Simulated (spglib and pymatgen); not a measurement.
**EuCdPb in P6₃mc**

Space group P6₃mc (No. 186); a = b = 5.0315 Å, c = 7.9783 Å, α = β = 90.00°, γ = 120.00°

```tsv
atom	site	symmetry	x	y	z
Eu	2a	3m.	0.0000	0.0000	0.2511
Cd	2b	3m.	0.3333	0.6667	0.4525
Pb	2b	3m.	0.3333	0.6667	0.0434
```

### Question
Expand the sites to the full conventional cell.

### Answer
6 atoms, in fractional coordinates:

```csv
atom,x,y,z
Eu,0.0000,0.0000,0.2511
Eu,0.0000,0.0000,0.7511
Cd,0.3333,0.6667,0.4525
Cd,0.6667,0.3333,0.9525
Pb,0.3333,0.6667,0.0434
Pb,0.6667,0.3333,0.5434
```

The structure is the DFT-relaxed one (GGA, GGA+U or r2SCAN) of Materials Project entry mp-1018696. Analysis: spglib and pymatgen, 0.01 Å.
